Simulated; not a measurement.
Defect: interstitial H in Cs2Zn3S4 (Ibam), charge state +1. These are PBE, PAW (plane waves to 420 eV) values and carry that method's errors.

Cell of 72 host sites held at the relaxed PBE lattice; the Γ point alone; Fermi-Dirac width 0.01 eV, spin-restricted; finite-size errors left in. Static, classical nuclei. Spin-orbit coupling is left out. The charge state is imposed; whether it is stable for some Fermi level was not computed. Sites that were not tried may lie lower. The start lies 0.035 eV above the lowest site run (PBE).

One image of a converged migration path:

```
CELL_PARAMETERS angstrom
     11.80540     0.00000     0.00000
      0.00000    11.48293     0.00000
      0.00000     0.00000    14.10904
ATOMIC_POSITIONS crystal
  Cs 0.38270 0.87854 0.00122
  Cs 0.88161 0.87625 0.00049
  Cs 0.11510 0.11683 0.00565
  Cs 0.61646 0.11912 0.00172
  Cs 0.13695 0.62384 0.00942
  Cs 0.62979 0.61998 0.00187
  Cs 0.36959 0.37887 0.00424
  Cs 0.85979 0.37634 0.00905
  Zn 0.97596 0.51690 0.71483
  Zn 0.49980 0.50030 0.75069
  Zn 0.99943 0.49877 0.24850
  Zn 0.49935 0.49896 0.25001
  Zn 0.25294 0.27385 0.74248
  Zn 0.74539 0.27293 0.75101
  Zn 0.25015 0.72540 0.25046
  Zn 0.74880 0.72482 0.24786
  Zn 0.25020 0.72478 0.75065
  Zn 0.74995 0.72348 0.74818
  Zn 0.24955 0.27323 0.24878
  Zn 0.74860 0.27230 0.25044
  S  0.39024 0.63369 0.15789
  S  0.89013 0.63352 0.15640
  S  0.10412 0.36168 0.85242
  S  0.60780 0.36591 0.84283
  S  0.10849 0.36418 0.15682
  S  0.60848 0.36424 0.15808
  S  0.38894 0.63247 0.84248
  S  0.89573 0.62653 0.83663
  S  0.38966 0.36456 0.34154
  S  0.88990 0.36458 0.34097
  S  0.11143 0.63599 0.64917
  S  0.60879 0.63259 0.65749
  S  0.10843 0.63346 0.34064
  S  0.60913 0.63347 0.34124
  S  0.39039 0.36799 0.65622
  S  0.88714 0.35986 0.65116
  Cs 0.13388 0.37801 0.49086
  Cs 0.62996 0.37704 0.49758
  Cs 0.36875 0.62134 0.49768
  Cs 0.86276 0.62292 0.48703
  Cs 0.38218 0.11990 0.49825
  Cs 0.87989 0.11695 0.49437
  Cs 0.11821 0.87966 0.49564
  Cs 0.61636 0.87773 0.49919
  Zn 0.25042 0.99935 0.24979
  Zn 0.74822 0.99848 0.24920
  Zn 0.24843 0.99973 0.75214
  Zn 0.74921 0.99770 0.75077
  Zn 0.99935 0.77433 0.24900
  Zn 0.49969 0.77433 0.24967
  Zn 0.99256 0.22365 0.74796
  Zn 0.49836 0.22570 0.75116
  Zn 0.99918 0.22369 0.24943
  Zn 0.49893 0.22363 0.24986
  Zn 0.00260 0.77595 0.74858
  Zn 0.49990 0.77312 0.75080
  S  0.13741 0.13804 0.66128
  S  0.63819 0.13220 0.65966
  S  0.35946 0.86555 0.34218
  S  0.85828 0.86500 0.34088
  S  0.35816 0.86662 0.66003
  S  0.86003 0.86377 0.65855
  S  0.14020 0.13294 0.34154
  S  0.63920 0.13209 0.34211
  S  0.14035 0.86350 0.84291
  S  0.64289 0.86133 0.84306
  S  0.35895 0.13280 0.15692
  S  0.85834 0.13199 0.15762
  S  0.35248 0.14017 0.84330
  S  0.85699 0.13518 0.84259
  S  0.14046 0.86583 0.15774
  S  0.63954 0.86502 0.15646
  H  0.04094 0.46328 0.84591
```
Cell charge +1.

Q: Which atoms (counted from 1) feel the largest forces?

A: 
```csv
atom,element,Fx,Fy,Fz (eV/Å)
73,H,0.29,-0.23,-0.03
9,Zn,-0.16,0.13,0.03
23,S,0.08,-0.15,0.10
28,S,-0.08,0.08,-0.03
13,Zn,0.03,-0.02,-0.05
```
